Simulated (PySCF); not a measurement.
Gas-phase reaction: 2 C2F5 → 3 CF2 + CF4

Method: PySCF energies plus ideal-gas RRHO corrections (1 bar). † marks an energy on the PBE0/def2-TZVP geometry and frequencies; other levels use their own. CCSD(T) freezes the core. Open shells (unrestricted): C2F5 (multiplicity 2); the rest are closed-shell singlets. C2F5: computed as isolated molecules; such fragments, hydroxides, amides, oligomers or adducts are transient or little studied in the gas. CCSD(T) isn't extrapolated to the basis-set limit.

CCSD(T)/def2-SVP† gives ΔH°(298 K) = 288 kJ.

Q: What do PBE/def2-SVP, ωB97X-V/def2-TZVP†, M06-2X/def2-TZVP† give?

A: PBE/def2-SVP: 364 kJ; ωB97X-V/def2-TZVP†: 305 kJ; M06-2X/def2-TZVP†: 307 kJ. For scale, ΔH°(298 K) is 288 kJ at this level, 269 kJ at ωB97M-V/def2-TZVP†, and runs from 248 to 418 kJ over the 18 levels computed.
